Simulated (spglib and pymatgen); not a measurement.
```
TiNbB2
1.0
    3.10046     0.00000     0.00000
    0.00000     1.64838     4.33209
    0.00000    -1.64838     4.33209
Ti Nb B
1 1 2
Direct
  0.00000   0.14451   0.14451
  0.50000   0.85360   0.85360
  0.50000   0.55841   0.55841
  0.00000   0.44347   0.44347
```

### Question
Compute the reciprocal basis b1, b2, b3 (a_i·b_j = 2π δ_ij).

### Answer
rows in 1/Å:
```
 2.0265   0.0000   0.0000
 0.0000   1.9059   0.7252
 0.0000  -1.9059   0.7252
```

Zone volume 5.602 Å⁻³.

### Question
How many irreducible k-points remain of a Γ-centred 7×7×7 mesh, with time reversal?

### Answer
64 of 343.

Coordinates from mp-1216709 of the Materials Project (computed, not measured). Analysis: spglib and pymatgen, 0.01 Å.
